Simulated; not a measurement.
# P on Cu(100): change of the work function, part 2 of 4

How does P on the hollow site change the work function of Cu(100) as the layer fills?

Plane-wave DFT, PBE, built-in PAW.

So far, work function, upper face (eV): step 2 (the clean slab) 4.57.

## 3. The covered slab, k-mesh 4×4×1, coverage 0.111 ML

System of this step: Cu36P (P/Cu(100)). The cell holds 37 atoms: 36 Cu and 1 P. Its edges and angles: a = 7.658 Å, b = 7.658 Å, c = 25.092 Å, α = 90.0°, β = 90.0°, γ = 90.0°. Vacuum lies along c.

The clean slab as it ended is repeated in the plane and the adsorbate is set on one face; the cell's size fixes the coverage, and the k-mesh shrinks with it to keep the sampling density about even. Adsorbate and upper layers relax, since the dipole depends on the height.

input.yaml reads:

```yaml
crystal:
  lattice:
    - [7.6579664403, 0.0, 0.0]
    - [0.0, 7.6579664403, 0.0]
    - [0.0, 0.0, 25.0918696505]
  atoms:
    - { symbol: Cu, position: [0.1666666667, 0.1666666667, 0.3586819207] }
    - { symbol: Cu, position: [0.0, 0.0, 0.4306175726] }
    - { symbol: Cu, position: [0.1666666667, 0.1666666667, 0.503801833] }
    - { symbol: Cu, position: [0.0, 0.0, 0.5746072193] }
    - { symbol: Cu, position: [0.1666666667, 0.5, 0.3586819207] }
    - { symbol: Cu, position: [0.0, 0.3333333333, 0.4306175726] }
    - { symbol: Cu, position: [0.1666666667, 0.5, 0.503801833] }
    - { symbol: Cu, position: [0.0, 0.3333333333, 0.5746072193] }
    - { symbol: Cu, position: [0.1666666667, 0.8333333333, 0.3586819207] }
    - { symbol: Cu, position: [0.0, 0.6666666667, 0.4306175726] }
    - { symbol: Cu, position: [0.1666666667, 0.8333333333, 0.503801833] }
    - { symbol: Cu, position: [0.0, 0.6666666667, 0.5746072193] }
    - { symbol: Cu, position: [0.5, 0.1666666667, 0.3586819207] }
    - { symbol: Cu, position: [0.3333333333, 0.0, 0.4306175726] }
    - { symbol: Cu, position: [0.5, 0.1666666667, 0.503801833] }
    - { symbol: Cu, position: [0.3333333333, 0.0, 0.5746072193] }
    - { symbol: Cu, position: [0.5, 0.5, 0.3586819207] }
    - { symbol: Cu, position: [0.3333333333, 0.3333333333, 0.4306175726] }
    - { symbol: Cu, position: [0.5, 0.5, 0.503801833] }
    - { symbol: Cu, position: [0.3333333333, 0.3333333333, 0.5746072193] }
    - { symbol: Cu, position: [0.5, 0.8333333333, 0.3586819207] }
    - { symbol: Cu, position: [0.3333333333, 0.6666666667, 0.4306175726] }
    - { symbol: Cu, position: [0.5, 0.8333333333, 0.503801833] }
    - { symbol: Cu, position: [0.3333333333, 0.6666666667, 0.5746072193] }
    - { symbol: Cu, position: [0.8333333333, 0.1666666667, 0.3586819207] }
    - { symbol: Cu, position: [0.6666666667, 0.0, 0.4306175726] }
    - { symbol: Cu, position: [0.8333333333, 0.1666666667, 0.503801833] }
    - { symbol: Cu, position: [0.6666666667, 0.0, 0.5746072193] }
    - { symbol: Cu, position: [0.8333333333, 0.5, 0.3586819207] }
    - { symbol: Cu, position: [0.6666666667, 0.3333333333, 0.4306175726] }
    - { symbol: Cu, position: [0.8333333333, 0.5, 0.503801833] }
    - { symbol: Cu, position: [0.6666666667, 0.3333333333, 0.5746072193] }
    - { symbol: Cu, position: [0.8333333333, 0.8333333333, 0.3586819207] }
    - { symbol: Cu, position: [0.6666666667, 0.6666666667, 0.4306175726] }
    - { symbol: Cu, position: [0.8333333333, 0.8333333333, 0.503801833] }
    - { symbol: Cu, position: [0.6666666667, 0.6666666667, 0.5746072193] }
    - { symbol: P, position: [0.1666666667, 0.1666666667, 0.6413180793] }
kpoints:
  mp_grid: { grid: [4, 4, 1] }
hamiltonian:
  xc: pbe
scf:
  occupations: { method: fermi_dirac, width: 0.1 }
  convergence: { dr2_threshold: 1.0e-08 }
efield:
  axis: 3
  dipole_correction: true
  ramp_position: 0.97
  ramp_width: 0.06
relax:
  f_tol: 0.02
  max_steps: 60
  constraints:
    - { sites: [0, 1, 4, 5, 8, 9, 12, 13, 16, 17, 20, 21, 24, 25, 28, 29, 32, 33] }
output:
  write_potential: true
  write_density: true
  volumetric_format: npy
```

Started as:

```console
$ dft run input.yaml --threads 4 --pin off --max-ram 16384MiB --backend cpu --events-out ev --progress --plain --runs-dir out
```

Numbers of over 12 decimals in the logs are rounded to 6 here.

What it wrote:

```text
[...]
Crystal: 37 atoms, lattice volume = 1471.499 Å³
Basis set: ecut = 420 eV, 28783 PW (Γ), exchange–correlation on 108×108×360 points (8 copies of the dense FFT grid, shifted against one another)
Bands: 414, of which v1, the nominal top of the filled ones, is band 345 counted from 1 (344 counted from 0)
Symmetry: 8 space group operations
[...]
k-points: 6 of 16
[...]
SCF iter   1: F=—  HF=-239251.683627 eV  |F-HF|=—  |Δ(HF+E_count)|=         —  Δρ=2.14e-3  dr2=2.60e-1  ethr=1.77e-3  p=-0.163 e·Å  D=-2.00e-2 V/Å  ΔV_dip=0.50 eV  dr2_dipole=5.88e-2  V_vac-E_F(+/−)=4.94/4.44 eV  ⟨swp⟩=8.8  Hψ=11581  notcnv=0  defer=178
[...]
SCF iter  13: F=-239251.689367 eV  HF=-239251.689367 eV  |F-HF|=3.33e-8  |Δ(HF+E_count)|=   1.04e-7  Δρ=7.01e-7  dr2=5.55e-9  ethr=1.45e-12  p=-0.141 e·Å  D=-1.73e-2 V/Å  ΔV_dip=0.43 eV  dr2_dipole=6.51e-11  V_vac-E_F(+/−)=4.99/4.56 eV  ⟨swp⟩=7.3  Hψ=16460  notcnv=0
SCF 1 converged in 13 iterations: F = -239251.689367 eV  dr2 = 5.55e-9
[...]
relax step   1: F+E_penalty+E_count = -239251.68936739 eV  Δ(F+E_penalty+E_count) = +0.000e0 eV  max|allowed force component| = 2.297e0 eV/Å  Δτ_max = 0.0000 Å  (13 SCF iters, accepted)
[...]
SCF iter  11: F=-239252.011399 eV  HF=-239252.011399 eV  |F-HF|=1.88e-7  |Δ(HF+E_count)|=   6.84e-9  Δρ=8.66e-7  dr2=9.35e-9  ethr=1.45e-12  p=-0.128 e·Å  D=-1.58e-2 V/Å  ΔV_dip=0.40 eV  dr2_dipole=2.75e-10  V_vac-E_F(+/−)=4.95/4.55 eV  ⟨swp⟩=8.2  Hψ=18037  notcnv=0
SCF 2 converged in 11 iterations: F = -239252.011399 eV  dr2 = 9.35e-9
[...]
relax step   2: F+E_penalty+E_count = -239252.01139893 eV  Δ(F+E_penalty+E_count) = -3.220e-1 eV  max|allowed force component| = 1.358e0 eV/Å  Δτ_max = 0.1529 Å  (11 SCF iters, accepted)
SCF iter   1: F=—  HF=-239252.198173 eV  |F-HF|=—  |Δ(HF+E_count)|=         —  Δρ=2.72e-3  dr2=6.95e-2  ethr=6.93e-5  p=-0.128 e·Å  D=-1.58e-2 V/Å  ΔV_dip=0.40 eV  dr2_dipole=1.36e-3  V_vac-E_F(+/−)=4.94/4.55 eV  ⟨swp⟩=6.7  Hψ=8592  notcnv=0  defer=271
[...]
SCF iter  13: F=-239252.174711 eV  HF=-239252.174711 eV  |F-HF|=1.26e-8  |Δ(HF+E_count)|=   7.24e-8  Δρ=3.55e-7  dr2=1.72e-9  ethr=1.45e-12  p=-0.115 e·Å  D=-1.41e-2 V/Å  ΔV_dip=0.35 eV  dr2_dipole=3.55e-11  V_vac-E_F(+/−)=4.89/4.54 eV  ⟨swp⟩=8.2  Hψ=15150  notcnv=0
SCF 3 converged in 13 iterations: F = -239252.174711 eV  dr2 = 1.72e-9
[...]
relax step   3: F+E_penalty+E_count = -239252.17471073 eV  Δ(F+E_penalty+E_count) = -1.633e-1 eV  max|allowed force component| = 1.236e-1 eV/Å  Δτ_max = 0.1833 Å  (13 SCF iters, accepted)
[...]
relax step   4: F+E_penalty+E_count = -239252.18212024 eV  Δ(F+E_penalty+E_count) = -7.410e-3 eV  max|allowed force component| = 3.859e-2 eV/Å  Δτ_max = 0.0225 Å  (10 SCF iters, accepted)
SCF iter   1: F=—  HF=-239252.182206 eV  |F-HF|=—  |Δ(HF+E_count)|=         —  Δρ=2.95e-4  dr2=6.64e-4  ethr=1.18e-6  p=-0.117 e·Å  D=-1.44e-2 V/Å  ΔV_dip=0.36 eV  dr2_dipole=4.81e-7  V_vac-E_F(+/−)=4.90/4.54 eV  ⟨swp⟩=4.2  Hψ=5917  notcnv=0  defer=272
[...]
SCF iter   8: F=-239252.182698 eV  HF=-239252.182698 eV  |F-HF|=3.25e-8  |Δ(HF+E_count)|=   8.76e-8  Δρ=9.53e-7  dr2=9.65e-9  ethr=1.45e-12  p=-0.117 e·Å  D=-1.44e-2 V/Å  ΔV_dip=0.36 eV  dr2_dipole=1.50e-10  V_vac-E_F(+/−)=4.90/4.54 eV  ⟨swp⟩=9.3  Hψ=16710  notcnv=0
SCF 5 converged in 8 iterations: F = -239252.182698 eV  dr2 = 9.65e-9
relax step   5: F+E_penalty+E_count = -239252.18269769 eV  Δ(F+E_penalty+E_count) = -5.775e-4 eV  max|allowed force component| = 9.832e-3 eV/Å  Δτ_max = 0.0070 Å  (8 SCF iters, accepted)
NSCF: frozen V_eff on 6 k-points
the search or the solves at the SCF's close seem to have found levels that the self-consistency loop had missed (the run counts 2). By its estimate they hold under 1e-12 electrons; where the run keeps them, the occupations were computed again with them
[...]
SCF converged after 8 iterations
Free energy (F): -239252.182698 eV
[...]
Internal energy: -239251.732521 eV  (E = F + TS)
E sigma→0 (E₀):  -239251.957609 eV
Entropy (-TS):   -0.450177 eV (-12.167 meV/atom)
Fermi energy:    1.672532 eV
Dipole field:    D = -0.014423 V/Å  (p = -0.117289 e·Å, saw-weighted, corrected)
Work function:   Φ+ = 4.8978 eV   Φ− = 4.5359 eV
[...]
--- Forces (eV/Å), atoms counted from 1 ---
  atom   1  Cu    -0.00000000     0.00000000     0.12075961
  atom   2  Cu    -0.00818294    -0.00818294    -0.10454683
  atom   3  Cu     0.00000000     0.00000000     0.00983213
  atom   4  Cu     0.00119815     0.00119815     0.00241736
  atom   5  Cu     0.00000000     0.00075253     0.12726715
  atom   6  Cu    -0.00818294     0.00818294    -0.10454683
  atom   7  Cu     0.00000000    -0.00219257    -0.00101368
  atom   8  Cu     0.00119815    -0.00119815     0.00241736
  atom   9  Cu     0.00000000    -0.00075253     0.12726715
  atom  10  Cu     0.03770859     0.00000000    -0.12319394
  atom  11  Cu     0.00000000     0.00219257    -0.00101368
  atom  12  Cu     0.00133296     0.00000000    -0.00243885
  atom  13  Cu     0.00075253     0.00000000     0.12726715
  atom  14  Cu     0.00818294    -0.00818294    -0.10454683
  atom  15  Cu    -0.00219257     0.00000000    -0.00101368
  atom  16  Cu    -0.00119815     0.00119815     0.00241736
  atom  17  Cu     0.02197380     0.02197380     0.10589790
  atom  18  Cu     0.00818294     0.00818294    -0.10454683
  atom  19  Cu     0.00250614     0.00250614     0.00033867
  atom  20  Cu    -0.00119815    -0.00119815     0.00241736
  atom  21  Cu     0.02197380    -0.02197380     0.10589790
  atom  22  Cu    -0.03770859     0.00000000    -0.12319394
  atom  23  Cu     0.00250614    -0.00250614     0.00033867
  atom  24  Cu    -0.00133296     0.00000000    -0.00243885
  atom  25  Cu    -0.00075253     0.00000000     0.12726715
  atom  26  Cu     0.00000000     0.03770859    -0.12319394
  atom  27  Cu     0.00219257     0.00000000    -0.00101368
  atom  28  Cu     0.00000000     0.00133296    -0.00243885
  atom  29  Cu    -0.02197380     0.02197380     0.10589790
  atom  30  Cu     0.00000000    -0.03770859    -0.12319394
  atom  31  Cu    -0.00250614     0.00250614     0.00033867
  atom  32  Cu     0.00000000    -0.00133296    -0.00243885
  atom  33  Cu    -0.02197380    -0.02197380     0.10589790
  atom  34  Cu    -0.00000000     0.00000000    -0.14429242
  atom  35  Cu    -0.00250614    -0.00250614     0.00033867
  atom  36  Cu    -0.00000000     0.00000000    -0.00017102
  atom  37  P     -0.00000000     0.00000000    -0.00499023
  max |Σ_I F_I| component: 4.92e-5 eV/Å
--- Band table (eV; the first three rows and the last of 6) ---
  k-point 0: bands = [... 341 lower, 0.8265, 1.0845, 1.2323, 1.4485, 1.5376, 1.5376, 1.7718, 1.8031, ... 65 higher]
  k-point 1: bands = [... 341 lower, 1.1728, 1.1779, 1.4581, 1.4762, 1.6027, 1.7390, 1.9931, 2.1084, ... 65 higher]
  k-point 2: bands = [... 341 lower, 1.2254, 1.2846, 1.4380, 1.6465, 1.9498, 2.0294, 2.1006, 2.3154, ... 65 higher]
  k-point 5: bands = [... 341 lower, 1.9007, 1.9007, 1.9217, 1.9289, 1.9924, 1.9924, 2.0746, 2.5501, ... 65 higher]
--- Relaxed structure (5 steps of the walk, 5 accepted, 0 SCFs on fresh bases) ---
  F+E_penalty+E_count = -239252.18269769 eV   max|allowed force component| = 9.832e-3 eV/Å
  atoms:
    - { symbol: Cu, position: [0.166667, 0.166667, 0.3586819207] }
    - { symbol: Cu, position: [1.6666659794015235e-11, 1.6666659794015235e-11, 0.430618] }
    - { symbol: Cu, position: [0.166667, 0.166667, 0.503310] }
    - { symbol: Cu, position: [-0.00552101, -0.00552101, 0.577265] }
    - { symbol: Cu, position: [0.166667, 0.500000, 0.3586819207] }
    - { symbol: Cu, position: [1.6666659794015235e-11, 0.333333, 0.430618] }
    - { symbol: Cu, position: [0.166667, 0.498737, 0.503801] }
    - { symbol: Cu, position: [-0.00552101, 0.338854, 0.577265] }
    - { symbol: Cu, position: [0.166667, 0.833333, 0.3586819207] }
    - { symbol: Cu, position: [1.6666659794015235e-11, 0.666667, 0.430618] }
    - { symbol: Cu, position: [0.166667, 0.834596, 0.503801] }
    - { symbol: Cu, position: [-0.00083409, 0.666667, 0.573681] }
    - { symbol: Cu, position: [0.500000, 0.166667, 0.3586819207] }
    - { symbol: Cu, position: [0.333333, 1.6666659794015235e-11, 0.430618] }
    - { symbol: Cu, position: [0.498737, 0.166667, 0.503801] }
    - { symbol: Cu, position: [0.338854, -0.00552101, 0.577265] }
    - { symbol: Cu, position: [0.500000, 0.500000, 0.3586819207] }
    - { symbol: Cu, position: [0.333333, 0.333333, 0.430618] }
    - { symbol: Cu, position: [0.499426, 0.499426, 0.503653] }
    - { symbol: Cu, position: [0.338854, 0.338854, 0.577265] }
    - { symbol: Cu, position: [0.500000, 0.833333, 0.3586819207] }
    - { symbol: Cu, position: [0.333333, 0.666667, 0.430618] }
    - { symbol: Cu, position: [0.499426, 0.833907, 0.503653] }
    - { symbol: Cu, position: [0.334167, 0.666667, 0.573681] }
    - { symbol: Cu, position: [0.833333, 0.166667, 0.3586819207] }
    - { symbol: Cu, position: [0.666667, 1.6666659794015235e-11, 0.430618] }
    - { symbol: Cu, position: [0.834596, 0.166667, 0.503801] }
    - { symbol: Cu, position: [0.666667, -0.00083409, 0.573681] }
    - { symbol: Cu, position: [0.833333, 0.500000, 0.3586819207] }
    - { symbol: Cu, position: [0.666667, 0.333333, 0.430618] }
    - { symbol: Cu, position: [0.833907, 0.499426, 0.503653] }
    - { symbol: Cu, position: [0.666667, 0.334167, 0.573681] }
    - { symbol: Cu, position: [0.833333, 0.833333, 0.3586819207] }
    - { symbol: Cu, position: [0.666667, 0.666667, 0.430618] }
    - { symbol: Cu, position: [0.833907, 0.833907, 0.503653] }
    - { symbol: Cu, position: [0.666667, 0.666667, 0.574113] }
    - { symbol: P, position: [0.166667, 0.166667, 0.627659] }
```

The job ended after 18 min (4 threads of Arm Neoverse V1, shared host; peak memory 11 GiB).

The steps of the relaxation:

```tsv
step	energy less that of the first step (eV)	largest force component (eV/Å)
1	0.0000	2.2972
2	-0.3220	1.3583
3	-0.4853	0.1236
4	-0.4928	0.0386
5	-0.4933	0.0098
```

Forces are held to the 8 operations that the run works with; a distortion that breaks them can't arise in this run.

The atoms that moved most (Å):

```tsv
atom	dx	dy	dz	length
P37	0.000	0.000	-0.343	0.343
Cu20	0.042	0.042	0.067	0.090
Cu16	0.042	-0.042	0.067	0.090
Cu8	-0.042	0.042	0.067	0.090
Cu4	-0.042	-0.042	0.067	0.090
Cu28	0.000	-0.006	-0.023	0.024
Cu12	-0.006	0.000	-0.023	0.024
Cu24	0.006	0.000	-0.023	0.024
```

Final coordinates:

```xyz
37
Lattice="7.6580 0.0000 0.0000 0.0000 7.6580 0.0000 0.0000 0.0000 25.0919" Properties=species:S:1:pos:R:3
Cu    1.2763    1.2763    9.0000
Cu    0.0000    0.0000   10.8050
Cu    1.2763    1.2763   12.6290
Cu   -0.0423   -0.0423   14.4847
Cu    1.2763    3.8290    9.0000
Cu    0.0000    2.5527   10.8050
Cu    1.2763    3.8193   12.6413
Cu   -0.0423    2.5949   14.4847
Cu    1.2763    6.3816    9.0000
Cu    0.0000    5.1053   10.8050
Cu    1.2763    6.3913   12.6413
Cu   -0.0064    5.1053   14.3947
Cu    3.8290    1.2763    9.0000
Cu    2.5527    0.0000   10.8050
Cu    3.8193    1.2763   12.6413
Cu    2.5949   -0.0423   14.4847
Cu    3.8290    3.8290    9.0000
Cu    2.5527    2.5527   10.8050
Cu    3.8246    3.8246   12.6376
Cu    2.5949    2.5949   14.4847
Cu    3.8290    6.3816    9.0000
Cu    2.5527    5.1053   10.8050
Cu    3.8246    6.3860   12.6376
Cu    2.5590    5.1053   14.3947
Cu    6.3816    1.2763    9.0000
Cu    5.1053    0.0000   10.8050
Cu    6.3913    1.2763   12.6413
Cu    5.1053   -0.0064   14.3947
Cu    6.3816    3.8290    9.0000
Cu    5.1053    2.5527   10.8050
Cu    6.3860    3.8246   12.6376
Cu    5.1053    2.5590   14.3947
Cu    6.3816    6.3816    9.0000
Cu    5.1053    5.1053   10.8050
Cu    6.3860    6.3860   12.6376
Cu    5.1053    5.1053   14.4056
P     1.2763    1.2763   15.7491
```

Numbers from this step:

- energy at zero smearing: -239251.9576 eV
- work function, upper face: 4.898 eV
- work function, lower face: 4.536 eV
- dipole along the normal: -0.1173 e·Å
- step between the vacuum levels: 0.3619 eV

Running mean over 1.805 Å of the planar mean; the ramp of the sawtooth is left out. Table of electron's electrostatic potential energy less the Fermi level by z:

```tsv
z (Å)	electron's electrostatic potential energy less the Fermi level (eV)
3.5	4.54
4.0	4.54
4.5	4.54
5.0	4.53
5.5	4.53
6.0	4.50
6.5	4.40
7.0	4.06
7.5	2.67
8.0	-1.46
8.5	-6.22
9.0	-8.31
9.5	-8.64
10.0	-8.73
10.5	-8.79
11.0	-8.74
11.5	-8.56
12.0	-8.56
12.5	-8.74
13.0	-8.83
13.5	-8.82
14.0	-8.77
14.5	-8.60
15.0	-6.62
15.5	-2.13
16.0	1.72
16.5	3.36
17.0	4.31
17.5	4.74
18.0	4.86
18.5	4.89
19.0	4.90
19.5	4.90
20.0	4.90
20.5	4.90
21.0	4.90
21.5	4.90
22.0	4.90
```

The relaxation took 5 steps and lowered the energy by 0.49 eV; the largest force on the free atoms ends at 0.0098 eV/Å.

The covered face has 4.90 eV, +0.33 eV against the clean one; the bare back face has moved by -0.05 eV, a measure of how thin the slab is.

(Part 2 of 4 ends here.)

[Logs are printed without paths, hosts, clocks, repeated set-up lines and the standing remarks that a program may print on its own settings, such as how far it seeks lower states.]

[Hosts, paths, dates, database ids (printed as entryN), source tags and the programs' standing remarks are cut or masked in the printed files.]

[Maps of the electrostatic potential energy from the program leave out the sawtooth potential of an applied field or a dipole correction, so their vacuum need not be flat; planar profiles and work functions include it.]
